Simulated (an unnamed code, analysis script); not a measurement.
# FeBiO3: magnetic anisotropy by several levels

Wanted: the easy axis, the anisotropy energy and the orbital moments of FeBiO3, with the cost of each level.

Calculated with the unnamed code; PBEsol, PAW set soft_1 (files made for PBE).

Most raw output is cut from this account.

### 1. The starting structure

The structure is trigonal, space group R3c (No. 161). The conventional cell has a = 5.588 Å, b = 5.588 Å, c = 13.867 Å, α = 90.00°, β = 90.00°, γ = 120.00°. Fe has 6 O at 1.94 to 2.12 Å nearest. Nearest to Bi lie 6 O at 2.31 to 2.52 Å. Nearest to O lie 2 Fe at 1.94 to 2.12 Å and 2 Bi at 2.31 to 2.52 Å. Farther neighbours and most contacts between anions are not listed.

The cell of this run holds 10 atoms, 2 of them with a starting moment; values «a cell» refer to the cell of the run in question.

### 2. Collinear start 1: ferro ++

The order that a run ends on hangs on its start, so several orders are typed and the lowest is carried on.

input.yaml

```yaml
crystal:
  lattice:
    - [2.7938, 1.6130011821, 4.6223333333]
    - [-2.7938, 1.6130011821, 4.6223333333]
    - [0.0, -3.2260023641, 4.6223333333]
  atoms:
    - { symbol: Fe, position: [0.2212, 0.2212, 0.2212], spin: 4.0 }
    - { symbol: Fe, position: [0.7212, 0.7212, 0.7212], spin: 4.0 }
    - { symbol: Bi, position: [0.0, 0.0, 0.0] }
    - { symbol: Bi, position: [0.5, 0.5, 0.5] }
    - { symbol: O, position: [0.3973, 0.5233, 0.9423] }
    - { symbol: O, position: [0.9423, 0.3973, 0.5233] }
    - { symbol: O, position: [0.5233, 0.9423, 0.3973] }
    - { symbol: O, position: [0.4423, 0.0233, 0.8973] }
    - { symbol: O, position: [0.0233, 0.8973, 0.4423] }
    - { symbol: O, position: [0.8973, 0.4423, 0.0233] }
magnetization:
  spin_polarized: true
kpoints:
  mp_grid: { grid: [4, 4, 4] }
hamiltonian:
  xc: pbesol
  pseudopotentials: { kind: paw, paw: { folder: soft_1 }, xc_functional: pbe }
scf:
  occupations: { method: fermi_dirac, width: 0.05 }
  max_iter: 120
  convergence: { dr2_threshold: 1.0e-08 }
  lower_state_search: "off"
output:
  write_density: true
  write_potential: true
  elf: true
  volumetric_format: npy
```

Run with:

```
$ dft run input.yaml --threads 1 --pin off --max-ram 2560MiB --backend cpu --events-out ev --progress --plain --runs-dir out
```

Run time: 29 s. Hardware: 1 thread of Arm Neoverse V2, shared host; peak memory 0.42 GiB.

It ends ferromagnetic, with 3.06 μB on the largest site.

### 3. Collinear start 2: antiferro +-

A self-consistent run from these starting moments shows which magnetic state they lead to.

Changes to input.yaml since step 2:

```diff
@@ -7,3 +7,3 @@
     - { symbol: Fe, position: [0.2212, 0.2212, 0.2212], spin: 4.0 }
-    - { symbol: Fe, position: [0.7212, 0.7212, 0.7212], spin: 4.0 }
+    - { symbol: Fe, position: [0.7212, 0.7212, 0.7212], spin: -4.0 }
     - { symbol: Bi, position: [0.0, 0.0, 0.0] }
@@ -28,6 +28 @@
   lower_state_search: "off"
-output:
-  write_density: true
-  write_potential: true
-  elf: true
-  volumetric_format: npy
```

Run time: 25 s. Hardware: 1 thread; peak memory 0.44 GiB.

It ends antiferromagnetic, with 3.42 μB on the largest site.

### 4. The collinear states

```csv
typed order,atoms,final state,energy (meV/atom),largest moment (μB)
ferro ++,10,ferromagnetic,61.73,3.06
antiferro +-,10,antiferromagnetic,0.00,3.42
```

The session goes on from the lowest state with moments found, typed antiferro +-.

Spin moment in the atom's sphere by atom:

```csv
atom,spin moment in the atom's sphere (μB)
Fe1,3.42
Fe2,-3.42
Bi3,0.00
Bi4,0.00
O5,0.06
O6,0.06
O7,0.06
O8,-0.06
O9,-0.06
O10,-0.06
```

Tables count atoms from 1; parts of the log count from 0.

### 5. Moments along [001], mesh 3×3×3

Spin–orbit coupling ties the moments to the lattice. One self-consistent run is made for each direction, alike in all else, and the energies are subtracted.

input.yaml

```yaml
crystal:
  lattice:
    - [2.7938, 1.6130011821, 4.6223333333]
    - [-2.7938, 1.6130011821, 4.6223333333]
    - [0.0, -3.2260023641, 4.6223333333]
  atoms:
    - { symbol: Fe, position: [0.2212, 0.2212, 0.2212], spin: 3.42, spin_axis: [0.0, 0.0, -1.0] }
    - { symbol: Fe, position: [0.7212, 0.7212, 0.7212], spin: 3.42, spin_axis: [0.0, 0.0, 1.0] }
    - { symbol: Bi, position: [0.0, 0.0, 0.0] }
    - { symbol: Bi, position: [0.5, 0.5, 0.5] }
    - { symbol: O, position: [0.3973, 0.5233, 0.9423] }
    - { symbol: O, position: [0.9423, 0.3973, 0.5233] }
    - { symbol: O, position: [0.5233, 0.9423, 0.3973] }
    - { symbol: O, position: [0.4423, 0.0233, 0.8973] }
    - { symbol: O, position: [0.0233, 0.8973, 0.4423] }
    - { symbol: O, position: [0.8973, 0.4423, 0.0233] }
kpoints:
  mp_grid: { grid: [3, 3, 3] }
hamiltonian:
  xc: pbesol
  pseudopotentials: { kind: paw_fr, paw: { folder: soft_1 }, xc_functional: pbe }
scf:
  occupations: { method: fermi_dirac, width: 0.05 }
  max_iter: 120
  convergence: { dr2_threshold: 1.0e-08 }
  lower_state_search: "off"
basis:
  ecutwfc: 420.0
magnetization:
  noncollinear: true
  spin_orbit: true
output:
  hubbard: { sites: [{ species: Fe, l: d }] }
  write_density: true
  write_potential: true
  elf: true
  volumetric_format: npy
```

Run time: 1.7 min. Hardware: 1 thread; peak memory 0.86 GiB.

It ends antiferromagnetic, with 3.41 μB on the largest site. The orbital moment of Fe no. 1 has a size of 0.027 μB.

Orbital moment of the d or f shell by atom:

```csv
atom,x (μB),y (μB),z (μB),size
Fe1,0.0000,0.0000,-0.0266,0.0266
Fe2,0.0000,0.0000,0.0266,0.0266
```

### 6. Moments along [100], mesh 3×3×3

input.yaml, the sections that differ from step 5:

```yaml
crystal:
  lattice:
    - [2.7938, 1.6130011821, 4.6223333333]
    - [-2.7938, 1.6130011821, 4.6223333333]
    - [0.0, -3.2260023641, 4.6223333333]
  atoms:
    - { symbol: Fe, position: [0.2212, 0.2212, 0.2212], spin: 3.42, spin_axis: [1.0, 0.0, 0.0] }
    - { symbol: Fe, position: [0.7212, 0.7212, 0.7212], spin: 3.42, spin_axis: [-1.0, 0.0, 0.0] }
    - { symbol: Bi, position: [0.0, 0.0, 0.0] }
    - { symbol: Bi, position: [0.5, 0.5, 0.5] }
    - { symbol: O, position: [0.3973, 0.5233, 0.9423] }
    - { symbol: O, position: [0.9423, 0.3973, 0.5233] }
    - { symbol: O, position: [0.5233, 0.9423, 0.3973] }
    - { symbol: O, position: [0.4423, 0.0233, 0.8973] }
    - { symbol: O, position: [0.0233, 0.8973, 0.4423] }
    - { symbol: O, position: [0.8973, 0.4423, 0.0233] }
output:
  hubbard: { sites: [{ species: Fe, l: d }] }
# kpoints, hamiltonian, scf, basis, magnetization: as in step 5
```

It took 2.6 min on 1 thread; peak memory 0.93 GiB.

It ends canted antiferromagnetic, with 3.41 μB on the largest site. The orbital moment of Fe no. 1 has a size of 0.026 μB.

### 7. Moments along [120], mesh 3×3×3

Changes to input.yaml since step 6:

```diff
@@ -6,4 +6,4 @@
   atoms:
-    - { symbol: Fe, position: [0.2212, 0.2212, 0.2212], spin: 3.42, spin_axis: [1.0, 0.0, 0.0] }
-    - { symbol: Fe, position: [0.7212, 0.7212, 0.7212], spin: 3.42, spin_axis: [-1.0, 0.0, 0.0] }
+    - { symbol: Fe, position: [0.2212, 0.2212, 0.2212], spin: 3.42, spin_axis: [0.0, -1.0, 0.0] }
+    - { symbol: Fe, position: [0.7212, 0.7212, 0.7212], spin: 3.42, spin_axis: [0.0, 1.0, 0.0] }
     - { symbol: Bi, position: [0.0, 0.0, 0.0] }
```

Elapsed: 3.2 min, on 1 thread; peak memory 0.98 GiB.

It ends canted antiferromagnetic, with 3.41 μB on the largest site. The orbital moment of Fe no. 1 has a size of 0.026 μB.

### 8. Moments along [001], mesh 4×4×4

The anisotropy is a small difference of large sums over k, so the mesh is changed to 4×4×4.

Changes to input.yaml since step 7:

```diff
@@ -6,4 +6,4 @@
   atoms:
-    - { symbol: Fe, position: [0.2212, 0.2212, 0.2212], spin: 3.42, spin_axis: [0.0, -1.0, 0.0] }
-    - { symbol: Fe, position: [0.7212, 0.7212, 0.7212], spin: 3.42, spin_axis: [0.0, 1.0, 0.0] }
+    - { symbol: Fe, position: [0.2212, 0.2212, 0.2212], spin: 3.42, spin_axis: [0.0, 0.0, -1.0] }
+    - { symbol: Fe, position: [0.7212, 0.7212, 0.7212], spin: 3.42, spin_axis: [0.0, 0.0, 1.0] }
     - { symbol: Bi, position: [0.0, 0.0, 0.0] }
@@ -17,3 +17,3 @@
 kpoints:
-  mp_grid: { grid: [3, 3, 3] }
+  mp_grid: { grid: [4, 4, 4] }
 hamiltonian:
```

Elapsed: 3.1 min, on 1 thread; peak memory 1 GiB.

It ends antiferromagnetic, with 3.41 μB on the largest site. The orbital moment of Fe no. 1 has a size of 0.026 μB.

The spin–orbit runs not shown (4) differ from those above in the direction alone.

### 9. Analysis

Moments typed 45 degrees from [001] turned away from that direction in at least one run, so that direction is left out.

Directions (Cartesian, up to a sign that does not matter): [001] = (0, 0, -1); [100] = (1, 0, 0); [120] = (0, -1, 0).

Energies by direction:

```csv
method,basis,mesh,smearing (eV),E [001] (meV/cell),E [100] (meV/cell),E [120] (meV/cell),cost of the runs that converged (core minutes)
self-consistent,PAW set soft_1,3x3x3,0.05,0,-0.9652,-0.9652,15.22
self-consistent,PAW set soft_1,4x4x4,0.05,0,-0.887,-0.887,34.96
```

Atoms are numbered from 1 in the order of the input (the log counts from 0); those that repeat these sizes, with either sign, are left out. Spin and orbital moments of the d and f shells:

```csv
method,basis,mesh,direction,atom,shell spin along it (μB),orbital moment along it (μB)
self-consistent,PAW set soft_1,3x3x3,[001],Fe no. 1,3.652,0.0266
self-consistent,PAW set soft_1,3x3x3,[100],Fe no. 1,3.651,0.0263
self-consistent,PAW set soft_1,3x3x3,[120],Fe no. 1,3.651,0.0263
self-consistent,PAW set soft_1,4x4x4,[001],Fe no. 1,3.652,0.0259
self-consistent,PAW set soft_1,4x4x4,[100],Fe no. 1,3.65,0.0265
self-consistent,PAW set soft_1,4x4x4,[120],Fe no. 1,3.65,0.0265
```

### 10. Results

| Item | Value |
| --- | --- |
| easy direction among those tried, spin–orbit part | [100] and [120] (alike) |
| hardest less easiest direction, mesh 4x4x4 | 0.887 meV a cell of 10 atoms |
| orbital moment of Fe no. 1 along its axis, moments [100] | 0.0265 μB |

In words: The easy direction among those tried is [100] and [120], by 0.887 meV a cell against the hardest one tried, on the mesh 4x4x4. The meshes agree on the spin–orbit part's easy direction. E([100]) − E([001]) runs from -0.965 to -0.887 meV over the levels, while their cost spans 15 to 35 core minutes. With moments [120] the sublattices cant to a net spin moment of 0.116 μB a cell: weak ferromagnetism by spin–orbit coupling. On Fe no. 1 the orbital moment's part along the typed axis, for moments [100], is parallel to the spin, 0.73 % of it. Only a few collinear orders of small cells were compared at the start, and the real order can be another. Magnetic dipole terms are not in these energies. Point dipoles of the size of the site spins add -0.010 meV for «[100]» and -0.010 meV for «[120]» against «[001]», which leaves the lowest direction as it is. Without a U, semilocal functionals delocalise the d or f electrons of such compounds, which shrinks moments, overestimates superexchange, narrows or closes the gap and can change the order. Energies are free energies at a smearing of 0.05 eV, and with partly filled levels differences shift, at times strongly, as the smearing goes to zero. In doubt: the program's search for lower states was switched off, so a lower magnetic state than those reached may exist.

[Logs and program files are shortened in this print: banners, set-up blocks, solver, clock and traceback lines can be left out without a mark of their own.]

[Logs are printed without paths, hosts, clocks, repeated set-up lines and the standing remarks that a program may print on its own settings, such as how far it seeks lower states.]

[Hosts, paths, dates, database ids (printed as entryN), source tags and the programs' standing remarks are cut or masked in the printed files.]
